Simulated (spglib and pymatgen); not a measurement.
Space group P4₂/m (No. 84); a = 6.4520 Å, b = 6.4520 Å, c = 6.6185 Å, α = 90.00°, β = 90.00°, γ = 90.00°

| atom | site | symmetry | x | y | z |
|---|---|---|---|---|---|
| Pt | 2e | -4.. | 0.0000 | 0.0000 | 0.2500 |
| Pt | 2d | 2/m.. | 0.5000 | 0.0000 | 0.0000 |
| Pt | 4j | m.. | 0.2559 | 0.4715 | 0.0000 |
| S | 8k | 1 | 0.3070 | 0.1940 | 0.2267 |

Expand the sites to the full conventional cell.

16 atoms, in fractional coordinates:

```
atom       x       y       z
----  ------  ------  ------
Pt    0.0000  0.0000  0.2500
Pt    0.0000  0.0000  0.7500
Pt    0.0000  0.5000  0.5000
Pt    0.5000  0.0000  0.0000
Pt    0.2559  0.4715  0.0000
Pt    0.4715  0.7441  0.5000
Pt    0.5285  0.2559  0.5000
Pt    0.7441  0.5285  0.0000
S     0.1940  0.6930  0.2733
S     0.1940  0.6930  0.7267
S     0.3070  0.1940  0.2267
S     0.3070  0.1940  0.7733
S     0.6930  0.8060  0.2267
S     0.6930  0.8060  0.7733
S     0.8060  0.3070  0.2733
S     0.8060  0.3070  0.7267
```

Structure: Materials Project mp-1205321, relaxed with DFT. (spglib and pymatgen; tolerance 0.01 Å.)
